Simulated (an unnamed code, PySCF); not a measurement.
Sn(H)3(NMe2) (C2H9NSn), SMILES [SnH3][N](C)C. Atoms are numbered in the order given.

```xyz
13

Sn     0.8197     0.0064     0.0000
N     -1.2234    -0.2654     0.0000
C     -1.9546     0.0514     1.2079
C     -1.9546     0.0514    -1.2079
H      1.2786     1.6770     0.0000
H      1.3853    -0.7580     1.4299
H      1.3853    -0.7580    -1.4299
H     -2.9182    -0.4953     1.2276
H     -2.2000     1.1321     1.3217
H     -1.3898    -0.2575     2.1028
H     -2.2000     1.1321    -1.3217
H     -2.9182    -0.4953    -1.2276
H     -1.3898    -0.2575    -2.1028
```

Geometry: B3LYP-D3(BJ)/def2-SVP. The structure was generated by enumeration; whether it is a known compound was not checked. The def2 effective core potentials stand for the cores of Sn; spin–orbit coupling is left out.

Vertical ionisation energy (IE) and electron affinity (EA) in eV. Rows of orbital energies are one-electron estimates. Where ΔSCF, EOM or ADC give a negative EA the extra electron is unbound and the value depends on the basis.

| level | IE | EA |
|---|---|---|
| −ε(HOMO), −ε(LUMO), CAM-B3LYP/def2-TZVP (PySCF) | 7.34 | -0.77 |
| −ε(HOMO), −ε(LUMO), PBE/def2-TZVP (PySCF) | 4.70 | 0.87 |
| ΔSCF, PBE0/def2-SVPD (unnamed code), final states of multiplicity 2 and 2 | 7.83 | -1.12 |
| ΔSCF, PBE/def2-SVPD (unnamed code), final states of multiplicity 2 and 2 | … | … |

Fill in the missing entries. (An estimate is asked for; the answer gives what the named calculation found.)


- ΔSCF, PBE/def2-SVPD (unnamed code), final states of multiplicity 2 and 2, IE: 7.78
- ΔSCF, PBE/def2-SVPD (unnamed code), final states of multiplicity 2 and 2, EA: -0.95

What vertical singlet–triplet gap does ΔSCF give with PBE0/def2-SVPD (unnamed code) and with PBE/def2-SVPD (unnamed code)? (An estimate is asked for; the answer gives what the named calculation found.)

4.28 and 4.14 eV (triplet above singlet where positive).
